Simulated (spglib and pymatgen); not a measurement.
The cell below is in an arbitrary setting: basis, origin, orientation and order of atoms are not standard.

```
VBiO4
1.0
    0.80270     3.36866    10.38864
    2.29028    -3.10144    -5.15602
    6.54485     3.05500     1.06955
Bi O V
2 8 2
Direct
  0.67329   0.00593   0.53128
  0.67329   0.25593   0.03128
  0.67329   0.92665   0.84975
  0.31023   0.13206   0.71281
  0.03635   0.12980   0.84975
  0.67329   0.33521   0.71281
  0.03635   0.22124   0.34975
  0.67329   0.33521   0.34975
  0.31023   0.04062   0.21281
  0.67329   0.92665   0.21281
  0.67329   0.75593   0.03128
  0.67329   0.50593   0.53128
```

Q: Find the space group, the conventional cell and the occupied Wyckoff positions.

A: Tetragonal, point group 4/mmm, Pearson symbol tI24; the primitive cell holds 12 atoms. Sites, in one of the equivalent choices of origin:

Space group I4₁/amd, origin choice 1 (No. 141); a = b = 7.302 Å, c = 6.438 Å, α = β = γ = 90.00°

```csv
atom,site,symmetry,x,y,z
V,4b,-4m2,0.0000,0.0000,0.5000
Bi,4a,-4m2,0.0000,0.0000,0.0000
O,16h,.m.,0.3185,0.0000,0.0793
```

Structure: Materials Project mp-545850, relaxed with DFT. Worked out with spglib and pymatgen to 0.01 Å.
